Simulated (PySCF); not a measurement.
Gas-phase reaction: 2 CH₂F ⇌ CH₃F + CHF

Computed with PySCF and rigid-rotor harmonic-oscillator thermochemistry at 1 bar. † marks an energy on the PBE0/def2-TZVP geometry and frequencies; other levels use their own. 6-31G* has spherical d functions here. Open shells (unrestricted): CH₂F (multiplicity 2); the rest are closed-shell singlets. B3LYP is the form with VWN-RPA correlation. CH₂F, CHF: computed as isolated molecules; such fragments, hydroxides, amides, oligomers or adducts are transient or little studied in the gas. The harmonic model lacks anharmonicity and excited electronic states, which grow with temperature; levels with a mode under 35 cm⁻¹ are left out.

| level | ΔE electronic, kJ | ΔH°(298 K), kJ | ΔS°(298 K), J/K | ΔG°(2500 K), kJ |
|---|---|---|---|---|
| B3LYP/6-31G* | -13 | -8 | -25 | 71 |
| B3LYP/def2-TZVP† | -10 | -5 | -26 | 80 |
| BLYP/def2-TZVP† | -15 | -10 | -26 | 75 |
| PBE/def2-TZVP† | -3 | 2 | -26 | 88 |
| PBE0/def2-SVP† | 11 | 16 | -26 | 102 |
| r2SCAN/def2-TZVP† | 24 | 29 | -26 | 114 |
| LDA/def2-TZVP† | -13 | -8 | -26 | 77 |
| ωB97M-V/def2-TZVP† | -34 | -28 | -26 | 57 |
| ωB97X-V/def2-TZVP† | -25 | -19 | -26 | 66 |
ΔH° is lowest at ωB97M-V/def2-TZVP† and highest at r2SCAN/def2-TZVP†. No reference value is set beside these.
